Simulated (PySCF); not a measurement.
Gas-phase reaction: GeH4 + SiH4 = H3SiGeH3 + H2

Method: PySCF energies plus ideal-gas RRHO corrections (1 bar). † marks an energy on the PBE0/def2-TZVP geometry and frequencies; other levels use their own. MP2 and CCSD(T) freeze the core. All species are closed-shell singlets. Ge: all electrons, no relativistic terms. MP2 isn't extrapolated to the basis-set limit; its ΔH°(298 K) is 12.6 kJ in def2-SVP and -0.5 kJ in def2-TZVPP. CCSD(T) isn't extrapolated to the basis-set limit; its ΔH°(298 K) is 15.9 kJ in def2-SVP and 2.2 kJ in def2-TZVPP. The harmonic model lacks anharmonicity and excited electronic states, which grow with temperature; levels with a mode under 35 cm⁻¹ are left out. Internal rotation in H3SiGeH3 is treated as a harmonic vibration of one conformer, which makes the entropy rough.

```tsv
level	ΔE electronic, kJ	ΔH°(298 K), kJ	ΔS°(298 K), J/K	ΔG°(1400 K), kJ
BLYP/def2-TZVP†	9	4	1	-17
CCSD(T)/def2-TZVPP†	7	2	1	-19
HF/def2-TZVP†	32	28	1	7
M06-2X/def2-TZVP†	4	-1	1	-22
MP2/def2-TZVPP†	4	-1	1	-21
PBE/def2-SVP	4	0	2	-22
PBE/def2-TZVP†	-3	-7	1	-28
ωB97M-V/def2-TZVP†	7	3	1	-18
```
ΔH° is lowest at PBE/def2-TZVP† and highest at HF/def2-TZVP†. No reference value is set beside these.
